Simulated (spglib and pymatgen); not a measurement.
Simulated powder pattern, Cu Kα, λ = 1.54184 Å (kinematic, ideal powder, no thermal factors, no anomalous dispersion; the 14 strongest lines at most, above 1 %, up to 2θ = 90°):

```csv
2θ (°),I/Imax (%)
16.90,45
27.78,100
32.69,29
34.19,5.9
39.69,36
43.42,14
49.13,43
52.33,10
57.38,23
60.27,10
64.92,19
72.02,7.7
78.85,23
81.36,7.1
```

Q: To which candidate does the pattern belong?
(A) Cs2LiBiF6, Fm-3m (No. 225), a = b = c = 9.0843 Å, α = β = γ = 90.00°
(B) Cs2LiScF6, Fm-3m (No. 225), a = b = c = 8.7915 Å, α = β = γ = 90.00°
(C) Rb2LiBiF6, Fm-3m (No. 225), a = b = c = 8.8532 Å, α = β = γ = 90.00°

A: A, Cs2LiBiF6, Fm-3m (No. 225), a = b = c = 9.0843 Å, α = β = γ = 90.00°

Other candidates: Cs2LiScF6, DFT-relaxed, Materials Project mp-1113081; Rb2LiBiF6, DFT-relaxed, Materials Project mp-1110656.

Structure: Materials Project mp-1110976, relaxed with DFT. By spglib and pymatgen, symprec 0.01 Å.
